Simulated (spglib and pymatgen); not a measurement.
Tl2WCl6 in Fm-3m

```cif
data_Cl24Tl8W4
_chemical_formula_sum 'Tl8 W4 Cl24'
_space_group_name_H-M_alt 'Fm-3m'
_space_group_IT_number 225
_space_group_name_Hall '-F 4 2 3'
_cell_length_a 9.87103
_cell_length_b 9.87103
_cell_length_c 9.87103
_cell_angle_alpha 90.000
_cell_angle_beta 90.000
_cell_angle_gamma 90.000
loop_
_atom_site_label
_atom_site_type_symbol
_atom_site_symmetry_multiplicity
_atom_site_Wyckoff_symbol
_atom_site_fract_x
_atom_site_fract_y
_atom_site_fract_z
_atom_site_occupancy
Tl1 Tl 8 c 0.25000 0.25000 0.25000 1
W1 W 4 a 0.00000 0.00000 0.00000 1
Cl1 Cl 24 e 0.00000 0.00000 0.24087 1
```

**Question.** How many optical modes are there at Γ, of which symmetry, and which show in IR and Raman spectra?

**Answer.** Point group m-3m, 9 atoms in the primitive cell, 27 modes. Γ = A1g + Eg + T1g + 2T2g + 4T1u + T2u. Acoustic: T1u. IR active: 3T1u. Raman active: A1g + Eg + 2T2g. Silent: T1g + T2u. (Labels as in phonopy's character tables, standard setting.)

Coordinates from mp-29556 of the Materials Project (computed, not measured). By spglib and pymatgen, symprec 0.01 Å.
